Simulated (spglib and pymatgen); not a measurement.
Space group I4/mmm (No. 139); a = 4.1629 Å, b = 4.1629 Å, c = 9.5176 Å, α = 90.00°, β = 90.00°, γ = 90.00°

| atom | site | symmetry | x | y | z |
|---|---|---|---|---|---|
| Er | 2a | 4/mmm | 0.0000 | 0.0000 | 0.0000 |
| Si | 4e | 4mm | 0.0000 | 0.0000 | 0.3712 |
| Os | 4d | -4m2 | 0.0000 | 0.5000 | 0.2500 |

Q: Expand the sites to the full conventional cell.

A: 10 atoms, in fractional coordinates:

```csv
atom,x,y,z
Er,0.0000,0.0000,0.0000
Er,0.5000,0.5000,0.5000
Si,0.0000,0.0000,0.3712
Si,0.0000,0.0000,0.6288
Si,0.5000,0.5000,0.1288
Si,0.5000,0.5000,0.8712
Os,0.0000,0.5000,0.2500
Os,0.0000,0.5000,0.7500
Os,0.5000,0.0000,0.2500
Os,0.5000,0.0000,0.7500
```

Structure: Materials Project mp-3958, relaxed with DFT. Worked out with spglib and pymatgen to 0.01 Å.
